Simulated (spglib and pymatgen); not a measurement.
```cif
data_Ce4Zn8
_chemical_formula_sum 'Ce4 Zn8'
_space_group_name_H-M_alt 'Imma'
_space_group_IT_number 74
_space_group_name_Hall '-I 2b 2'
_cell_length_a 4.60168
_cell_length_b 7.47934
_cell_length_c 7.41225
_cell_angle_alpha 90.000
_cell_angle_beta 90.000
_cell_angle_gamma 90.000
loop_
_atom_site_label
_atom_site_type_symbol
_atom_site_symmetry_multiplicity
_atom_site_Wyckoff_symbol
_atom_site_fract_x
_atom_site_fract_y
_atom_site_fract_z
_atom_site_occupancy
Ce1 Ce 4 e 0.00000 0.25000 0.04372 1
Zn1 Zn 8 h 0.00000 0.06172 0.66386 1
```

**Question.** Describe the stacking of atomic layers parallel to (010) and the surface mesh of an ideal cut.

**Answer.** Surface mesh 4.602 Å × 7.412 Å, angle 90.0°, area 34.11 Å². The stacking repeats (up to a lateral shift) every 3.740 Å. Layers (atoms within 0.1 Å grouped), per mesh:

```json
[
 {"layer": "1", "height (Å)": "0.00", "atoms": "Zn2", "gap to next (Å)": "0.92"},
 {"layer": "2", "height (Å)": "0.92", "atoms": "Zn2", "gap to next (Å)": "1.41"},
 {"layer": "3", "height (Å)": "2.33", "atoms": "Ce2", "gap to next (Å)": "1.41"}
]
```

The structure is the DFT-relaxed one (GGA, GGA+U or r2SCAN) of Materials Project entry mp-1077032. By spglib and pymatgen, symprec 0.01 Å.
